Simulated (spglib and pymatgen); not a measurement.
Space group I4/mmm (No. 139); a = 3.9775 Å, b = 3.9775 Å, c = 9.8596 Å, α = 90.00°, β = 90.00°, γ = 90.00°

```
atom  site  symmetry       x       y       z
----  ----  --------  ------  ------  ------
Tb      2a     4/mmm  0.0000  0.0000  0.0000
Si      4e       4mm  0.0000  0.0000  0.3809
Cu      4d      -4m2  0.0000  0.5000  0.2500
```

The cell is strained by -3 % along [111]; perpendicular directions and fractional coordinates are kept.

Problem. What space group results, and how do the sites split?

Solution. Monoclinic, point group 2/m (order 4, from 16), Pearson symbol mS10. Sites in one of the equivalent settings:

Space group C2/m (No. 12); a = 5.5840 Å, b = 5.6250 Å, c = 5.5054 Å, α = γ = 90.00°, β = 118.96°

```json
[
 {"atom": "Tb", "site": "2a", "symmetry": "2/m", "x": "0.0000", "y": "0.0000", "z": "0.0000"},
 {"atom": "Si", "site": "4i", "symmetry": "m", "x": "0.1191", "y": "0.5000", "z": "0.2383"},
 {"atom": "Cu", "site": "4h", "symmetry": "2", "x": "0.5000", "y": "0.2500", "z": "0.5000"}
]
```

Structure: Materials Project mp-3456, relaxed with DFT. (spglib and pymatgen; tolerance 0.01 Å.)
